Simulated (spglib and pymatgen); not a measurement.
This cell was written in a non-standard basis with a shifted origin.

```
Na4H6Ru
1.0
    4.60134    -1.15674     4.35866
   -4.29311     1.04103     4.68975
    2.94569    -7.38302     4.33544
H Na Ru
12 8 2
Direct
  0.72124   0.97106   0.17643
  0.19594   0.47711   0.68248
  0.82721   0.57703   0.57046
  0.51763   0.26745   0.67643
  0.30192   0.58308   0.88609
  0.50552   0.28669   0.18248
  0.82721   0.07703   0.86685
  0.50552   0.78669   0.57651
  0.72124   0.47106   0.36685
  0.19594   0.97711   0.38609
  0.51763   0.76745   0.07046
  0.30192   0.08308   0.07651
  0.39526   0.16075   0.49279
  0.39526   0.66075   0.37647
  0.01158   0.27707   0.99279
  0.01158   0.27707   0.37647
  0.62790   0.39339   0.87647
  0.01158   0.77707   0.26015
  0.62790   0.89339   0.76015
  0.01158   0.77707   0.87647
  0.51158   0.02707   0.12647
  0.51158   0.52707   0.62647
```

Problem. Reduce this cell to its standard setting and name the space group.

Solution. Trigonal, point group -3m, Pearson symbol hR22; the primitive cell holds 22 atoms. Sites, in one of the equivalent choices of origin:

Space group R-3c, hexagonal axes (No. 167); a = b = 9.0544 Å, c = 11.2973 Å, α = β = 90.00°, γ = 120.00°

```tsv
atom	site	symmetry	x	y	z
Na	6a	32	0.0000	0.0000	0.2500
Na	18e	.2	0.3837	0.3837	0.2500
H	36f	1	0.1711	0.1385	0.0886
Ru	6b	-3.	0.0000	0.0000	0.0000
```

The structure is the DFT-relaxed one (GGA, GGA+U or r2SCAN) of Materials Project entry mp-643001. By spglib and pymatgen, symprec 0.01 Å.
